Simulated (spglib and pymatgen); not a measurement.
```
CELL_PARAMETERS angstrom
     -4.90774     4.90774     4.87030
      4.90774    -4.90774     4.87030
      4.90774     4.90774    -4.87030
ATOMIC_POSITIONS crystal
  La 0.74876 0.12619 0.11647
  La 0.87381 0.99028 0.62257
  La 0.00972 0.63229 0.88353
  La 0.36771 0.25124 0.37743
  La 0.50000 0.50000 0.00000
  Tl 0.25000 0.75000 0.50000
  Te 0.63455 0.23969 0.75414
  Te 0.76031 0.51445 0.39486
  Te 0.48555 0.88041 0.24586
  Te 0.11959 0.36545 0.60514
  Te 0.96732 0.87662 0.24480
  Te 0.12338 0.36818 0.09070
  Te 0.63182 0.72252 0.75520
  Te 0.27748 0.03268 0.90930
```

Q: Compute the reciprocal basis b1, b2, b3 (a_i·b_j = 2π δ_ij).

A: rows in 1/Å:
```
0.0000  0.6401  0.6451
0.6401  0.0000  0.6451
0.6401  0.6401  0.0000
```

Zone volume 0.5286 Å⁻³.

Q: How many irreducible k-points remain of a Γ-centred 6×6×6 mesh, with time reversal?

A: 36 of 216.

Coordinates from mp-35907 of the Materials Project (computed, not measured). (spglib and pymatgen; tolerance 0.01 Å.)
